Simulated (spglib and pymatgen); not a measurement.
```
CELL_PARAMETERS angstrom
      3.92046     0.00000     0.00000
      0.00000     3.92046     0.00000
      0.00000     0.00000     8.63066
ATOMIC_POSITIONS crystal
  Eu 0.00000 0.50000 0.32350
  Eu 0.50000 0.00000 0.67650
  Cu 0.50000 0.50000 0.00000
  Cu 0.00000 0.00000 0.00000
  S  0.50000 0.00000 0.16504
  S  0.00000 0.50000 0.83496
  F  0.50000 0.50000 0.50000
  F  0.00000 0.00000 0.50000
```

Q: Give it as an XYZ file.

A: 
```xyz
8
Lattice="3.9205 0.0000 0.0000 0.0000 3.9205 0.0000 0.0000 0.0000 8.6307" Properties=species:S:1:pos:R:3 pbc="T T T"
Eu     0.0000     1.9602     2.7920
Eu     1.9602     0.0000     5.8386
Cu     1.9602     1.9602     0.0000
Cu     0.0000     0.0000     0.0000
S      1.9602     0.0000     1.4244
S      0.0000     1.9602     7.2063
F      1.9602     1.9602     4.3153
F      0.0000     0.0000     4.3153
```

Coordinates from mp-21354 of the Materials Project (computed, not measured). Worked out with spglib and pymatgen to 0.01 Å.
